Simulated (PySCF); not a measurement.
Gas-phase reaction: 6 SiO(OH)2 = Si2O2 + O2 + 2 Si2O(OH)6

Computed with PySCF (xtb for GFN2) and rigid-rotor harmonic-oscillator thermochemistry at 1 bar. † marks an energy on the PBE0/def2-TZVP geometry and frequencies; other levels use their own. MP2 freezes the core. 6-31G* has spherical d functions here. Open shells (unrestricted): O2 (multiplicity 3); the rest are closed-shell singlets. GFN2 has no spin-polarisation term. B3LYP is the form with VWN-RPA correlation. No R ln 2 is added for the mirror-image form of Si2O(OH)6. SiO(OH)2, Si2O2, Si2O(OH)6: computed as isolated molecules; such fragments, hydroxides, amides, oligomers or adducts are transient or little studied in the gas. MP2 isn't extrapolated to the basis-set limit; its ΔH°(298 K) is -554.2 kJ in def2-SVP and -434.9 kJ in def2-TZVPP. The harmonic model lacks anharmonicity and excited electronic states, which grow with temperature; levels with a mode under 35 cm⁻¹ are left out. Internal rotation in SiO(OH)2, Si2O(OH)6 is treated as a harmonic vibration of one conformer, which makes the entropy rough.

```
level               ΔE electronic, kJ  ΔH°(298 K), kJ  ΔS°(298 K), J/K  ΔG°(600 K), kJ
------------------  -----------------  --------------  ---------------  --------------
B3LYP/6-31G*                     -586            -575             -397            -341
B3LYP/def2-TZVP†                 -457            -448             -371            -229
BLYP/def2-TZVP†                  -356            -347             -371            -129
GFN2-xTB                          567             567             -351             771
HF/6-31G*                        -766            -759             -366            -544
M06-2X/def2-TZVP†                -594            -585             -371            -367
MP2/def2-SVP†                    -563            -554             -371            -336
PBE/def2-TZVP†                   -428            -419             -371            -201
PBE0/def2-SVP†                   -658            -649             -371            -430
ωB97M-V/def2-TZVP†               -559            -550             -371            -332
```
ΔH° is lowest at HF/6-31G* and highest at GFN2-xTB. No reference value is set beside these.
